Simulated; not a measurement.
Trial structure: Zn2(CH3)2, start arrangement: twisted.

```xyz
10

Zn    -0.8471    -0.8471    -1.2200
Zn    -0.8471    -0.8471     1.2200
C      1.0141    -0.8471    -1.8932
H      1.7056    -0.8471    -1.0507
H      1.1814    -1.7366    -2.5000
H      1.1814     0.0424    -2.5000
C     -0.8471     1.0141     1.8932
H     -0.8471     1.7056     1.0507
H     -1.7366     1.1814     2.5000
H      0.0424     1.1814     2.5000
```
Charge 0, spin multiplicity 1.

Q: Does this structure survive relaxation with PBE0-D3(BJ)/def2-TZVP, restricted, and what comes out?

A: After 16 energy evaluations the energy has fallen by 1.70 eV and the network of the start is kept, and the end is three-dimensional, 9 bonds (2 C with 4 neighbours, 2 Zn with 2 neighbours). The end point (D3): very flat minimum (lowest mode 7i cm⁻¹; its symmetry is not resolved).

Final geometry:
```xyz
10

Zn     0.5019    -0.5015    -0.9898
Zn    -0.5015     0.5019     0.9898
C      1.3122    -1.3123    -2.5909
H      2.3930    -1.4291    -2.4685
H      0.8889    -2.3015    -2.7880
H      1.1407    -0.6925    -3.4757
C     -1.3123     1.3122     2.5909
H     -1.4291     2.3930     2.4685
H     -2.3015     0.8889     2.7880
H     -0.6925     1.1407     3.4757
```

Bonds are judged by distance (1.2 times the sum of covalent radii, 1.32 for bridging hydrogen, 1.5 where pieces are held stiffly; atoms across a flat four-ring of two O, N, S or halogen bridges, and doubly bridged s-block atoms, are not joined).
